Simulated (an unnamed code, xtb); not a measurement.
Complex: FH2Sb (SMILES [F][SbH2]) (first 4 atoms) with FH2Sb (SMILES [F][SbH2]); geometry from B3LYP-D3(BJ)/def2-TZVP, rigid monomers moved along the line of their centres of mass till F1···Sb6 is 2.63 Å.
(charge 0, multiplicity 1):
```xyz
8

F      1.00387    -0.02922     0.91281
Sb    -0.70697    -0.00928    -0.04773
H     -1.14835    -1.59500     0.44087
H      0.03981    -0.65678    -1.46812
F     -1.07484     0.14053     2.55265
Sb     0.60149    -0.22407     3.50500
H      0.72151    -1.84135     2.94100
H     -0.26568    -0.77592     4.89711
```

Interaction energies are E(AB) − E(A) − E(B) at the monomers' geometry in the complex; basis-set methods are counterpoise corrected.

Frozen-core correlation. Filled d and f shells under p-block atoms count as core. CBS: X⁻³ extrapolation of the correlation energy, Hartree–Fock from the larger set.

The values were computed with the unnamed code (Gaussian orbitals); xtb for the GFN methods. Each number belongs to the level named beside it. In def2 rows elements past Kr take small-core potentials, without spin–orbit coupling.

### Question
What is the computed interaction energy (GFN-FF)?

### Answer
43 meV

### Question
Estimate the interaction energy that MP2/CBS(def2-SVPD, def2-TZVPPD) + ΔCCSD(T)/def2-SVPD returns for this input.

### Answer
-211 meV

### Question
What interaction energy does MP2/def2-TZVPPD give?

### Answer
-200 meV

The unnamed code is an electronic-structure program.
